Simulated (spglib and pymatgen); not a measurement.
A powder of Tc3P is tetragonal.

Simulated powder pattern, Cu Kα, λ = 1.54184 Å (kinematic, ideal powder, no thermal factors, no anomalous dispersion; the 18 strongest lines at most, above 1 %, up to 2θ = 90°):

```csv
2θ (°),I/Imax (%)
20.63,14
33.89,30
38.99,85
39.65,57
40.36,45
41.97,16
42.64,33
43.59,100
46.32,38
48.38,12
48.98,16
62.62,20
68.29,14
70.18,14
71.31,12
75.62,15
77.80,19
82.22,12
```

### Question
Assign Miller indices and find the cell.

### Answer
Centring I, a = b = 9.482 Å, c = 4.832 Å, α = β = γ = 90.00°. Lines: 20.63° (101), 33.89° (301), 38.99° (231)+(321), 39.65° (112), 40.36° (330), 41.97° (202), 42.64° (240)+(420), 43.59° (411)+(141), 46.32° (222), 48.38° (132)+(312), 48.98° (510)+(150), 62.62° (611)+(161), 68.29° (323)+(233), 70.18° (550)+(170), 71.31° (602), 75.62° (271)+(721), 77.80° (503)+(343), 82.22° (552)+(712). The structure behind the pattern has space group I-4 (No. 82); the lines alone need not fix it.

Coordinates from mp-17449 of the Materials Project (computed, not measured). Worked out with spglib and pymatgen to 0.01 Å.
